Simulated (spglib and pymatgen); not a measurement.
CeSiGePd2: one structure

A powder of CeSiGePd₂ is tetragonal.

Simulated powder pattern, Cu Kα, λ = 1.54184 Å (kinematic, ideal powder, no thermal factors, no anomalous dispersion; the 18 strongest lines at most, above 1 %, up to 2θ = 90°):

| 2θ (°) | I/Imax (%) |
|---|---|
| 17.46 | 6.0 |
| 22.66 | 8.8 |
| 33.84 | 31 |
| 34.66 | 100 |
| 35.35 | 11 |
| 42.50 | 43 |
| 46.82 | 9.8 |
| 49.74 | 13 |
| 55.40 | 15 |
| 56.44 | 11 |
| 61.67 | 14 |
| 63.01 | 12 |
| 67.45 | 10 |
| 72.72 | 22 |
| 73.14 | 5.1 |
| 74.78 | 3.5 |
| 80.87 | 3.6 |
| 87.57 | 4.2 |

Task: What lattice and cell parameters give these lines?

Result: Centring I, a = b = 4.254 Å, c = 10.156 Å, α = β = γ = 90.00°. Lines: 17.46° (002), 22.66° (101), 33.84° (103), 34.66° (112), 35.35° (004), 42.50° (200), 46.82° (114), 49.74° (105), 55.40° (213), 56.44° (204), 61.67° (220), 63.01° (116), 67.45° (215), 72.72° (312), 73.14° (224), 74.78° (008), 80.87° (314), 87.57° (323). The structure behind the pattern has space group I4mm (No. 107); the lines alone need not fix it.

The structure is the DFT-relaxed one (GGA, GGA+U or r2SCAN) of Materials Project entry mp-1226545. Analysis: spglib and pymatgen, 0.01 Å.
